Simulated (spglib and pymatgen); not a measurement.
**Ba4Gd2Cd3S10: one structure**

Consider the following.

```yaml
crystal:
  lattice:
    - [2.10359, -9.09980, 0.00000]
    - [2.10359, 9.09980, 0.00000]
    - [0.00000, 0.00000, 27.02986]
  atoms:
    - { symbol: Ba, position: [0.57590, 0.42410, 0.15650] }
    - { symbol: Ba, position: [0.42410, 0.57590, 0.65650] }
    - { symbol: Ba, position: [0.59680, 0.40320, 0.33850] }
    - { symbol: Ba, position: [0.40320, 0.59680, 0.83850] }
    - { symbol: Ba, position: [0.16040, 0.83960, 0.89090] }
    - { symbol: Ba, position: [0.83960, 0.16040, 0.39090] }
    - { symbol: Ba, position: [0.83790, 0.16210, 0.11060] }
    - { symbol: Ba, position: [0.16210, 0.83790, 0.61060] }
    - { symbol: Gd, position: [0.92060, 0.07940, 0.25370] }
    - { symbol: Gd, position: [0.07940, 0.92060, 0.75370] }
    - { symbol: Gd, position: [0.50370, 0.49630, 0.50000] }
    - { symbol: Gd, position: [0.49630, 0.50370, 0.00000] }
    - { symbol: Cd, position: [0.21880, 0.78120, 0.23140] }
    - { symbol: Cd, position: [0.78120, 0.21880, 0.73140] }
    - { symbol: Cd, position: [0.83850, 0.16150, 0.96160] }
    - { symbol: Cd, position: [0.16150, 0.83850, 0.46160] }
    - { symbol: Cd, position: [0.84440, 0.15560, 0.54400] }
    - { symbol: Cd, position: [0.15560, 0.84440, 0.04400] }
    - { symbol: S, position: [0.42420, 0.57580, 0.32100] }
    - { symbol: S, position: [0.57580, 0.42420, 0.82100] }
    - { symbol: S, position: [0.34420, 0.65580, 0.01820] }
    - { symbol: S, position: [0.65580, 0.34420, 0.51820] }
    - { symbol: S, position: [0.23200, 0.76800, 0.76760] }
    - { symbol: S, position: [0.76800, 0.23200, 0.26760] }
    - { symbol: S, position: [0.59040, 0.40960, 0.68440] }
    - { symbol: S, position: [0.40960, 0.59040, 0.18440] }
    - { symbol: S, position: [0.92620, 0.07380, 0.74690] }
    - { symbol: S, position: [0.07380, 0.92620, 0.24690] }
    - { symbol: S, position: [0.20800, 0.79200, 0.13140] }
    - { symbol: S, position: [0.79200, 0.20800, 0.63140] }
    - { symbol: S, position: [0.78710, 0.21290, 0.87760] }
    - { symbol: S, position: [0.21290, 0.78710, 0.37760] }
    - { symbol: S, position: [0.98830, 0.01170, 0.57080] }
    - { symbol: S, position: [0.01170, 0.98830, 0.07080] }
    - { symbol: S, position: [0.98270, 0.01730, 0.93340] }
    - { symbol: S, position: [0.01730, 0.98270, 0.43340] }
    - { symbol: S, position: [0.34900, 0.65100, 0.48970] }
    - { symbol: S, position: [0.65100, 0.34900, 0.98970] }
```

Problem. Find the space group, the conventional cell and the occupied Wyckoff positions.

Solution. Orthorhombic, point group mm2, Pearson symbol oS76; the primitive cell holds 38 atoms. Sites, in one of the equivalent choices of origin:

Space group Cmc2₁ (No. 36); a = 4.2072 Å, b = 18.1996 Å, c = 27.0299 Å, α = 90.00°, β = 90.00°, γ = 90.00°

```tsv
atom	site	symmetry	x	y	z
Ba	4a	m..	0.0000	0.5759	0.3435
Ba	4a	m..	0.0000	0.5968	0.1615
Ba	4a	m..	0.0000	0.1604	0.6091
Ba	4a	m..	0.0000	0.1621	0.8894
Gd	4a	m..	0.0000	0.0794	0.7463
Gd	4a	m..	0.0000	0.5037	0.0000
Cd	4a	m..	0.0000	0.2188	0.2686
Cd	4a	m..	0.0000	0.1615	0.0384
Cd	4a	m..	0.0000	0.1556	0.4560
S	4a	m..	0.0000	0.4242	0.1790
S	4a	m..	0.0000	0.3442	0.4818
S	4a	m..	0.0000	0.2320	0.7324
S	4a	m..	0.0000	0.4096	0.3156
S	4a	m..	0.0000	0.0738	0.2531
S	4a	m..	0.0000	0.2080	0.3686
S	4a	m..	0.0000	0.2129	0.1224
S	4a	m..	0.0000	0.0117	0.4292
S	4a	m..	0.0000	0.0173	0.0666
S	4a	m..	0.0000	0.3490	0.0103
```

Structure: Materials Project mp-554975, relaxed with DFT. By spglib and pymatgen, symprec 0.01 Å.
